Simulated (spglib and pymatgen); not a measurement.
Space group P6₃/mmc (No. 194); a = b = 3.8502 Å, c = 15.2306 Å, α = β = 90.00°, γ = 120.00°

```tsv
atom	site	symmetry	x	y	z
Er	2a	-3m.	0.0000	0.0000	0.0000
Er	2b	-6m2	0.0000	0.0000	0.2500
Ni	4f	3m.	0.3333	0.6667	0.1291
P	4f	3m.	0.6667	0.3333	0.1224
```

### Question
How many optical modes are there at Γ, of which symmetry, and which show in IR and Raman spectra?

### Answer
Point group 6/mmm, 12 atoms in the primitive cell, 36 modes. Γ = 2A1g + 3B1g + 2E1g + 3E2g + 4A2u + 3B2u + 4E1u + 3E2u. Acoustic: A2u + E1u. IR active: 3A2u + 3E1u. Raman active: 2A1g + 2E1g + 3E2g. Silent: 3B1g + 3B2u + 3E2u. (Labels as in phonopy's character tables, standard setting.)

### Question
Can this crystal be polar, piezoelectric or chiral, and how many independent tensor components has it?

### Answer
- Point group: 6/mmm
- Centre of inversion: yes
- Chiral (Sohncke) group: no
- Spontaneous polarisation: forbidden
- Dielectric tensor: 2 independent; non-zero ε11, ε22, ε33
- Piezoelectric tensor: all zero
- Elastic tensor: 5 independent; non-zero C11, C12, C13, C22, C23, C33, C44, C55, C66

(Cartesian frame: a along x, b in the xy plane; Voigt indices.)

Structure: Materials Project mp-1103423, relaxed with DFT. Analysis: spglib and pymatgen, 0.01 Å.
